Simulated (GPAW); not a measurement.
GPAW is run on Mg₅Zn (Amm2, 6 atoms in the cell), and the run fails. The aim is a self-consistent single point with DFT LDA (Perdew-Wang 92), plane waves, GPAW PAW datasets LDA (gpaw-data 1.0.1).

This input was run:

```python
from ase import Atoms
from ase.units import GPa
from gpaw import GPAW, PW

atoms = Atoms(['Mg', 'Mg', 'Mg', 'Mg', 'Mg', 'Zn'],
              cell=[[4.960130, 0.000000, 0.000000],
                    [0.000000, 1.574520, 7.932835],
                    [0.000000, -1.574520, 7.932835]],
              positions=[[2.480065, 0.000000, 15.842665],
                         [2.480065, 0.000000, 10.653321],
                         [2.480065, 0.000000, 5.255027],
                         [0.000000, 0.000000, 8.918093],
                         [0.000000, 0.000000, 13.965121],
                         [0.000000, -0.000000, 3.539790]],
              pbc=True)

calc = GPAW(mode=PW(850),
            xc='LDA',
            kpts=(5, 7, 7),
            occupations={'name': 'methfessel-paxton', 'width': 0.272, 'order': 0},
            nband=-12,
            convergence={'density': 1e-05},
            symmetry={'symmorphic': False, 'tolerance': 0.0005},
            maxiter=120)

atoms.calc = calc

energy = atoms.get_potential_energy()
print('Energy (eV):', round(energy, 6))
forces = atoms.get_forces()
print('Forces (eV/Ang):')
print(forces.round(5))
stress = atoms.get_stress()
print('Stress (GPa, Voigt):', (stress / GPa).round(4))
```

Output, abridged:

```
Traceback (most recent call last):
   [... frames left out ...]
TypeError: Unknown GPAW parameter: nband
```

Q: Read the log: what does the program object to, and what is the fix?

A: The fault is a keyword that the program does not know. The program does not know a key of this name. To fix it, use the program's own name for the key. The program stopped before any SCF iteration.

An input that runs soundly differs in these lines (not the only fix; some lines may just follow from the change or write a value another way):
```diff
-            nband=-12,
+            nbands=-12,
```

With that input, the run converged in 20 iterations: free energy E − TS (from the program's reference atoms) -11.4773 eV; Fermi level (on the code's own zero) 4.01 eV; pressure -1.61 GPa; largest force (vector length) 0.043 eV/Å (DFT LDA (Perdew-Wang 92), plane waves, GPAW PAW datasets LDA (gpaw-data 1.0.1)).

On the sound input: the starting cell comes from a database of computed structures (which also holds hypothetical and non-ambient phases and stackings), without a prior relaxation at this level.
